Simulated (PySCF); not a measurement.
Gas-phase reaction: 3 (CH3)3SiH ⇌ CH3SiH + 2 ethylsilane + C4H10 (isobutane)

Method: PySCF energies (xtb for GFN2) plus ideal-gas RRHO corrections (1 bar). † marks an energy on the PBE0/def2-TZVP geometry and frequencies; other levels use their own. MP2 and CCSD(T) freeze the core. 6-31G* has spherical d functions here. All species are closed-shell singlets. B3LYP is the form with VWN-RPA correlation. CH3SiH: computed as isolated molecules; such fragments, hydroxides, amides, oligomers or adducts are transient or little studied in the gas. MP2 isn't extrapolated to the basis-set limit. CCSD(T) isn't extrapolated to the basis-set limit.

```json
[
 {"level": "B3LYP/6-31G*", "ΔH°(298 K), kJ": "387"},
 {"level": "B3LYP/def2-TZVP†", "ΔH°(298 K), kJ": "428"},
 {"level": "BLYP/def2-TZVP†", "ΔH°(298 K), kJ": "___"},
 {"level": "CCSD(T)/def2-SVP†", "ΔH°(298 K), kJ": "___"},
 {"level": "GFN2-xTB", "ΔH°(298 K), kJ": "___"},
 {"level": "HF/6-31G*", "ΔH°(298 K), kJ": "___"},
 {"level": "M06-2X/def2-TZVP†", "ΔH°(298 K), kJ": "451"},
 {"level": "MP2/def2-SVP†", "ΔH°(298 K), kJ": "400"},
 {"level": "MP2/def2-TZVPP†", "ΔH°(298 K), kJ": "470"},
 {"level": "PBE/def2-SVP", "ΔH°(298 K), kJ": "405"},
 {"level": "PBE/def2-TZVP†", "ΔH°(298 K), kJ": "443"}
]
```

**Question.** Some entries are withheld; supply them.

**Answer.** 
- BLYP/def2-TZVP†, ΔH°(298 K), kJ: 413
- CCSD(T)/def2-SVP†, ΔH°(298 K), kJ: 364
- GFN2-xTB, ΔH°(298 K), kJ: 70
- HF/6-31G*, ΔH°(298 K), kJ: 380
